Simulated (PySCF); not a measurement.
Gas-phase reaction: 3 GaH(CH3)2 ⇌ 3 GaH3 + C6H6 + 6 H

Computed with PySCF and rigid-rotor harmonic-oscillator thermochemistry at 1 bar. † marks an energy on the PBE0/def2-TZVP geometry and frequencies; other levels use their own. CCSD(T) freezes the core. 6-31G* has spherical d functions here. Open shells (unrestricted): H (multiplicity 2); the rest are closed-shell singlets. B3LYP is the form with VWN-RPA correlation. Ga: all electrons, no relativistic terms. Methyl groups turn as free rotors in GaH(CH3)2. GaH(CH3)2, GaH3: computed as isolated molecules; such fragments, hydroxides, amides, oligomers or adducts are transient or little studied in the gas. CCSD(T) isn't extrapolated to the basis-set limit. The harmonic model lacks anharmonicity and excited electronic states, which grow with temperature; levels with a mode under 35 cm⁻¹ are left out.

ΔH° and ΔS° at 298 K: B3LYP/6-31G* 1671 kJ, 653 J/K; B3LYP/def2-TZVP† 1669 kJ, 653 J/K; CCSD(T)/def2-SVP† 1589 kJ, 653 J/K; HF/6-31G* 1309 kJ, 656 J/K.

**Question.** With the heat capacities included, give log10 K (1 bar) at 800, 1000, 1200, 1800, 2000 K from B3LYP/6-31G*, B3LYP/def2-TZVP†, CCSD(T)/def2-SVP†, HF/6-31G*.

**Answer.** 
| T (K) | B3LYP/6-31G* | B3LYP/def2-TZVP† | CCSD(T)/def2-SVP† | HF/6-31G* |
|---|---|---|---|---|
| 800 | -73.7 | -73.6 | -68.4 | -49.8 |
| 1000 | -51.3 | -51.3 | -47.2 | -32.2 |
| 1200 | -36.3 | -36.4 | -32.9 | -20.4 |
| 1800 | -11.2 | -11.3 | -9.0 | -0.4 |
| 2000 | -6.1 | -6.3 | -4.2 | 3.6 |
